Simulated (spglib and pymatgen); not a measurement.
Space group Cmcm (No. 63); a = 4.013 Å, b = 10.039 Å, c = 6.830 Å, α = β = γ = 90.00°

```tsv
atom	site	symmetry	x	y	z
Er	4c	m2m	0.0000	0.0606	0.7500
Al	8f	m..	0.0000	0.6578	0.0546
Ni	4c	m2m	0.0000	0.2156	0.2500
```

Task: List the strongest reflections for Cu Kα1 radiation (λ = 1.54056 Å).

Result: Simulated powder pattern, Cu Kα1, λ = 1.54056 Å (kinematic, ideal powder, no thermal factors, no anomalous dispersion; the 30 strongest lines at most, above 1 %, up to 2θ = 90°):

| 2θ (°) | d (Å) | I/Imax (%) | hkl |
|---|---|---|---|
| 21.96 | 4.045 | 21 | (021) |
| 23.86 | 3.726 | 70 | (110) |
| 26.07 | 3.415 | 53 | (002) |
| 31.66 | 2.824 | 11 | (022) |
| 34.88 | 2.570 | 9.7 | (130) |
| 35.63 | 2.518 | 98 | (112) |
| 37.36 | 2.405 | 100 | (131) |
| 38.17 | 2.356 | 58 | (041) |
| 43.62 | 2.073 | 13 | (023) |
| 45.16 | 2.006 | 28 | (200) |
| 52.66 | 1.737 | 11 | (151) |
| 52.88 | 1.730 | 16 | (202) |
| 53.63 | 1.708 | 12 | (004) |
| 53.74 | 1.704 | 31 | (133) |
| 54.36 | 1.686 | 13 | (043) |
| 59.50 | 1.552 | 16 | (114) |
| 60.57 | 1.527 | 30 | (241) |
| 61.68 | 1.503 | 7.4 | (062) |
| 64.59 | 1.442 | 8.2 | (223) |
| 66.23 | 1.410 | 13 | (153) |
| 69.55 | 1.350 | 12 | (170) |
| 72.65 | 1.300 | 9.5 | (204) |
| 73.27 | 1.291 | 11 | (243) |
| 75.67 | 1.256 | 9.4 | (172) |
| 77.11 | 1.236 | 10 | (312) |
| 78.16 | 1.222 | 11 | (331) |
| 79.37 | 1.206 | 11 | (135) |
| 79.66 | 1.203 | 7.0 | (262) |
| 79.88 | 1.200 | 8.1 | (045) |
| 89.90 | 1.090 | 7.5 | (333) |

Structure: Materials Project mp-31182, relaxed with DFT. By spglib and pymatgen, symprec 0.01 Å.
